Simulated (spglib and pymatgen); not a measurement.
Space group P4/mmm (No. 123); a = b = 2.985 Å, c = 3.846 Å, α = β = γ = 90.00°

| atom | site | symmetry | x | y | z |
|---|---|---|---|---|---|
| Cd | 1a | 4/mmm | 0.0000 | 0.0000 | 0.0000 |
| Pt | 1d | 4/mmm | 0.5000 | 0.5000 | 0.5000 |

In a 2×2×2 supercell of the conventional cell, repeated periodically, the Pt atom at (0.5000, 0.5000, 0.5000) of the first cell is replaced by Sc; no atom relaxes.

Which space group has the crystal after this change?

Tetragonal, point group 4/mmm (order 16, from 16), Pearson symbol tP16. Sites in one of the equivalent settings:

Space group P4/mmm (No. 123); a = b = 5.971 Å, c = 7.692 Å, α = β = γ = 90.00°

```tsv
atom	site	symmetry	x	y	z
Cd	8r	..m	0.2500	0.2500	0.2500
Sc	1a	4/mmm	0.0000	0.0000	0.0000
Pt	1b	4/mmm	0.0000	0.0000	0.5000
Pt	2f	mmm.	0.0000	0.5000	0.0000
Pt	2e	mmm.	0.0000	0.5000	0.5000
Pt	1c	4/mmm	0.5000	0.5000	0.0000
Pt	1d	4/mmm	0.5000	0.5000	0.5000
```

Structure: Materials Project mp-1194, relaxed with DFT. Analysis: spglib and pymatgen, 0.01 Å.
